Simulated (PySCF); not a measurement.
Gas-phase reaction: 2 GaOH + 4 OH = Ga2H6 + 6 O

Method: PySCF energies plus ideal-gas RRHO corrections (1 bar). † marks an energy on the PBE0/def2-TZVP geometry and frequencies; other levels use their own. CCSD(T) freezes the core. 6-31G* has spherical d functions here. Open shells (unrestricted): OH (multiplicity 2, electronic degeneracy 4), O (multiplicity 3, electronic degeneracy 9); the rest are closed-shell singlets. Spin-orbit splitting is ignored; it lowers the true energy and changes the entropy of OH, O. B3LYP is the form with VWN-RPA correlation. Ga: all electrons, no relativistic terms. GaOH, Ga2H6: computed as isolated molecules; such fragments, hydroxides, amides, oligomers or adducts are transient or little studied in the gas. CCSD(T) isn't extrapolated to the basis-set limit; its ΔH°(298 K) is 1555.0 kJ in def2-SVP and 1693.4 kJ in def2-TZVPP. The harmonic model lacks anharmonicity and excited electronic states, which grow with temperature; levels with a mode under 35 cm⁻¹ are left out.

| level | ΔE electronic, kJ | ΔH°(298 K), kJ | ΔS°(298 K), J/K | ΔG°(1600 K), kJ |
|---|---|---|---|---|
| B3LYP/6-31G* | 1742 | 1704 | 37 | 1595 |
| B3LYP/def2-TZVP† | 1853 | 1813 | 36 | 1709 |
| BLYP/def2-TZVP† | 1953 | 1913 | 36 | 1809 |
| CCSD(T)/def2-SVP† | 1594 | 1555 | 36 | 1451 |
| HF/6-31G* | 841 | 794 | 39 | 686 |
| M06-2X/def2-TZVP† | 1848 | 1809 | 36 | 1704 |
| PBE/def2-TZVP† | 1960 | 1920 | 36 | 1816 |
| PBE0/def2-QZVP† | 1830 | 1790 | 36 | 1686 |
| PBE0/def2-SVP† | 1745 | 1705 | 36 | 1601 |
| LDA/def2-TZVP† | 2215 | 2175 | 36 | 2071 |
| ωB97X-V/def2-TZVP† | 1796 | 1757 | 36 | 1652 |
ΔH° is lowest at HF/6-31G* and highest at LDA/def2-TZVP†. No reference value is set beside these.
